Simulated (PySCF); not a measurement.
Computed shifts of a molecule C3H6O2Si, PBE0/pcSseg-1 run with PySCF, GIAO, gas phase, atoms alike by connectivity averaged where their shifts nearly agree, in ppm (number of nuclei): ¹³C: 246.3 (1), 110.9 (1), 21.8 (1). ²⁹Si: 25.2 (1). ¹H: 6.29 (2), 5.38 (1), 1.67 (3). References: ¹³C against TMS (σ = 186.3 ppm); ¹⁷O against H2O (σ = 334.2 ppm); ²⁹Si against TMS (σ = 352.7 ppm); ¹H against TMS (σ = 31.56 ppm), references at their B3LYP-D3(BJ)/def2-TZVP geometries, non-relativistic. Coordinates come from a B3LYP-D3(BJ)/def2-SVP optimisation. The values are those of a single conformer.

Task: Identify the compound among the candidates.
A) COC1=C[SiH2]O1
B) C[C@H]1O[SiH2]C1=O
C) [SiH3]C=C1OCO1
D) O=C1C[SiH](O)C1

Result: B, C[C@H]1O[SiH2]C1=O
